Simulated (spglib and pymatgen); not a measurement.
```cif
data_Al8Ca12Ge12
_chemical_formula_sum 'Ca12 Al8 Ge12'
_space_group_name_H-M_alt 'Pnma'
_space_group_IT_number 62
_space_group_name_Hall '-P 2ac 2n'
_cell_length_a 11.39214
_cell_length_b 4.33626
_cell_length_c 14.78043
_cell_angle_alpha 90.000
_cell_angle_beta 90.000
_cell_angle_gamma 90.000
loop_
_atom_site_label
_atom_site_type_symbol
_atom_site_symmetry_multiplicity
_atom_site_Wyckoff_symbol
_atom_site_fract_x
_atom_site_fract_y
_atom_site_fract_z
_atom_site_occupancy
Ca1 Ca 4 c 0.39430 0.25000 0.06630 1
Ca2 Ca 4 c 0.10570 0.25000 0.93780 1
Ca3 Ca 4 c 0.12250 0.25000 0.20300 1
Al1 Al 4 c 0.13860 0.25000 0.70940 1
Al2 Al 4 c 0.18420 0.25000 0.41100 1
Ge1 Ge 4 c 0.07110 0.75000 0.36330 1
Ge2 Ge 4 c 0.35950 0.25000 0.29920 1
Ge3 Ge 4 c 0.20080 0.75000 0.06610 1
```

Task: Do the factor-group analysis of the Γ-point phonons.

Result: Point group mmm, 32 atoms in the primitive cell, 96 modes. Γ = 16Ag + 8B1g + 16B2g + 8B3g + 8Au + 16B1u + 8B2u + 16B3u. Acoustic: B1u + B2u + B3u. IR active: 15B1u + 7B2u + 15B3u. Raman active: 16Ag + 8B1g + 16B2g + 8B3g. Silent: 8Au. (Labels as in phonopy's character tables, standard setting.)

Task: Which tensor components does the point group allow?

Result: 
```
Item                                                                                    Value
------------------------  -------------------------------------------------------------------
Point group                                                                               mmm
Centre of inversion                                                                       yes
Chiral (Sohncke) group                                                                     no
Spontaneous polarisation                                                            forbidden
Dielectric tensor                                       3 independent; non-zero ε11, ε22, ε33
Piezoelectric tensor                                                                 all zero
Elastic tensor            9 independent; non-zero C11, C12, C13, C22, C23, C33, C44, C55, C66
```

(Cartesian frame: a along x, b in the xy plane; Voigt indices.)

Coordinates from mp-27997 of the Materials Project (computed, not measured). By spglib and pymatgen, symprec 0.01 Å.
